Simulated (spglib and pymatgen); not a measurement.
# Cs$_{2}$Sb$_{2}$OF$_{10}$: a form to analyse

Space group P2/c (No. 13); a = 7.5968 Å, b = 5.4652 Å, c = 14.2733 Å, α = 90.00°, β = 100.60°, γ = 90.00°

| atom | site | symmetry | x | y | z |
|---|---|---|---|---|---|
| Cs | 4g | 1 | 0.2346 | 0.4095 | 0.4072 |
| Sb | 4g | 1 | 0.2938 | 0.0168 | 0.6665 |
| O | 2f | 2 | 0.5000 | 0.1298 | 0.2500 |
| F | 4g | 1 | 0.1521 | 0.2683 | 0.1835 |
| F | 4g | 1 | 0.4196 | 0.6931 | 0.1381 |
| F | 4g | 1 | 0.2103 | 0.1660 | 0.7728 |
| F | 4g | 1 | 0.0863 | 0.1512 | 0.5835 |
| F | 4g | 1 | 0.3591 | 0.1394 | 0.0557 |

Primitive lattice vectors (Å):
```
 7.5968   0.0000   0.0000
 0.0000   5.4652   0.0000
-2.6248   0.0000  14.0299
```

Question: Give the reciprocal lattice vectors (with 2π) and the volume of the Brillouin zone.

Answer: rows in 1/Å:
```
0.8271  0.0000  0.1547
0.0000  1.1497  0.0000
0.0000  0.0000  0.4478
```

Zone volume 0.4258 Å⁻³.

Question: How many irreducible k-points remain of a Γ-centred 3×4×2 mesh, with time reversal?

Answer: 12 of 24.

Coordinates from mp-572332 of the Materials Project (computed, not measured). By spglib and pymatgen, symprec 0.01 Å.
